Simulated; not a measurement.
Diatomic NaH, closed-shell singlet (the spin of the measured ground state).

```
level               bond energy D_e (eV)  minus CCSD(T)/def2-QZVPP
------------------  --------------------  ------------------------
SVWN5/def2-TZVPP                   2.128                     0.167
PBE/def2-TZVPP                     1.847                    -0.115
r2SCAN/def2-TZVPP                  1.886                    -0.076
B97M-V/def2-TZVPP                  2.151                     0.189
B3LYP/def2-TZVPP                   1.980                     0.019
PBE0/def2-TZVPP                    1.776                    -0.186
BHLYP/def2-TZVPP                   1.883                    -0.078
wB97X-V/def2-TZVPP                 1.972                     0.011
wB97M-V/def2-TZVPP                 2.057                     0.095
B2PLYP/def2-TZVPP                  1.889                    -0.072
CCSD/def2-TZVPP                    1.886                    -0.075
CCSD/def2-QZVPP                    1.953                    -0.009
CCSD(T)/def2-TZVPP                 1.894                    -0.068
CCSD(T)/def2-QZVPP                 1.962                     0.000
```

 The comparison column counts from a level with limits of its own.

The rows run from 1.776 (PBE0/def2-TZVPP) to 2.151 eV (B97M-V/def2-TZVPP). From def2-TZVPP to def2-QZVPP CCSD(T) changes by 0.068. The 10 functionals in def2-TZVPP without D3 or D4 span 0.375, from PBE0 to B97M-V.

D_e counts from the fitted minimum to each atom's lowest state at the same level, without counterpoise. The singlet is restricted.

Correlated levels freeze the inner cores; with def2 sets outer-core shells near the valence are correlated too.

Codes used: unnamed code (Gaussian orbitals). Each number belongs to the level named beside it.

The program is a code for electronic structure.
